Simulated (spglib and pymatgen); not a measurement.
A powder of ZnCu2SiSe4 is tetragonal.

Simulated powder pattern, Cu Kα, λ = 1.54184 Å (kinematic, ideal powder, no thermal factors, no anomalous dispersion; the 18 strongest lines at most, above 1 %, up to 2θ = 90°):

```tsv
2θ (°)	I/Imax (%)
17.69	1.2
27.60	100
28.87	1.6
31.85	1.3
35.82	1.1
36.66	2.2
45.66	24
45.94	47
54.19	29
54.69	14
66.56	7.3
67.44	3.5
73.51	5.5
73.92	11
84.66	15
85.27	7.2
```

Question: Assign Miller indices and find the cell.

Answer: Centring I, a = 5.6193 Å, b = 5.6193 Å, c = 11.1100 Å, α = 90.00°, β = 90.00°, γ = 90.00°. Lines: 17.69° (101), 27.60° (112), 28.87° (103), 31.85° (200), 35.82° (202), 36.66° (121)+(211), 45.66° (220), 45.94° (204), 54.19° (312)+(132), 54.69° (116), 66.56° (400), 67.44° (008), 73.51° (332), 73.92° (136)+(316), 84.66° (244)+(424), 85.27° (228). The structure behind the pattern has space group I-4 (No. 82); the lines alone need not fix it.

Structure: Materials Project mp-1232332, relaxed with DFT. Worked out with spglib and pymatgen to 0.01 Å.
